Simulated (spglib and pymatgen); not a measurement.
HoSeO3F in P2₁/c

Space group P2₁/c (No. 14); a = 6.640 Å, b = 6.964 Å, c = 7.241 Å, α = 90.00°, β = 98.56°, γ = 90.00°

```tsv
atom	site	symmetry	x	y	z
Ho	4e	1	0.1399	0.6402	0.3238
Se	4e	1	0.3506	0.1186	0.2892
O	4e	1	0.1742	0.3055	0.2799
O	4e	1	0.5147	0.1860	0.1398
O	4e	1	0.1733	0.9684	0.1479
F	4e	1	0.1677	0.6185	0.0251
```

### Question
List all atoms of the conventional cell.

### Answer
24 atoms, in fractional coordinates:

```
atom       x       y       z
----  ------  ------  ------
Ho    0.1399  0.6402  0.3238
Ho    0.1399  0.8598  0.8238
Ho    0.8601  0.1402  0.1762
Ho    0.8601  0.3598  0.6762
Se    0.3506  0.1186  0.2892
Se    0.3506  0.3814  0.7892
Se    0.6494  0.6186  0.2108
Se    0.6494  0.8814  0.7108
O     0.1742  0.1945  0.7799
O     0.1742  0.3055  0.2799
O     0.8258  0.6945  0.7201
O     0.8258  0.8055  0.2201
O     0.4853  0.6860  0.3602
O     0.4853  0.8140  0.8602
O     0.5147  0.1860  0.1398
O     0.5147  0.3140  0.6398
O     0.1733  0.5316  0.6479
O     0.1733  0.9684  0.1479
O     0.8267  0.0316  0.8521
O     0.8267  0.4684  0.3521
F     0.1677  0.6185  0.0251
F     0.1677  0.8815  0.5251
F     0.8323  0.1185  0.4749
F     0.8323  0.3815  0.9749
```

Coordinates from mp-558538 of the Materials Project (computed, not measured). By spglib and pymatgen, symprec 0.01 Å.
